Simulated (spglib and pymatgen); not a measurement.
Simulated powder pattern, Cu Kα, λ = 1.54184 Å (kinematic, ideal powder, no thermal factors, no anomalous dispersion; the 14 strongest lines at most, above 1 %, up to 2θ = 90°):

```json
[
 {"2θ (°)": "28.86", "I/Imax (%)": "100"},
 {"2θ (°)": "31.98", "I/Imax (%)": "97"},
 {"2θ (°)": "38.20", "I/Imax (%)": "4.4"},
 {"2θ (°)": "43.61", "I/Imax (%)": "45"},
 {"2θ (°)": "49.07", "I/Imax (%)": "29"},
 {"2θ (°)": "55.09", "I/Imax (%)": "33"},
 {"2θ (°)": "57.00", "I/Imax (%)": "18"},
 {"2θ (°)": "59.78", "I/Imax (%)": "13"},
 {"2θ (°)": "66.87", "I/Imax (%)": "17"},
 {"2θ (°)": "69.42", "I/Imax (%)": "20"},
 {"2θ (°)": "74.41", "I/Imax (%)": "14"},
 {"2θ (°)": "79.27", "I/Imax (%)": "14"},
 {"2θ (°)": "83.29", "I/Imax (%)": "6.6"},
 {"2θ (°)": "87.25", "I/Imax (%)": "11"}
]
```

### Question
Pick the candidate that matches the pattern.
A. Sr4As2O, I4/mmm (No. 139), a = b = 4.8578 Å, c = 16.3489 Å, α = β = γ = 90.00°
B. Sr4Bi2O, I4mm (No. 107), a = b = 5.0300 Å, c = 17.6522 Å, α = β = γ = 90.00°
C. Sr(AsO3)2, P-31m (No. 162), a = b = 4.8785 Å, c = 5.4511 Å, α = β = 90.00°, γ = 120.00°
D. Sr3(AsO4)2, R-3m, hexagonal axes (No. 166), a = b = 5.5967 Å, c = 20.0986 Å, α = β = 90.00°, γ = 120.00°

### Answer
D, Sr3(AsO4)2, R-3m, hexagonal axes (No. 166), a = b = 5.5967 Å, c = 20.0986 Å, α = β = 90.00°, γ = 120.00°

Other candidates: Sr4As2O, DFT-relaxed, Materials Project mp-8299; Sr4Bi2O, DFT-relaxed, Materials Project mp-1218382; Sr(AsO3)2, DFT-relaxed, Materials Project mp-754118.

Structure: Materials Project mp-755082, relaxed with DFT. (spglib and pymatgen; tolerance 0.01 Å.)
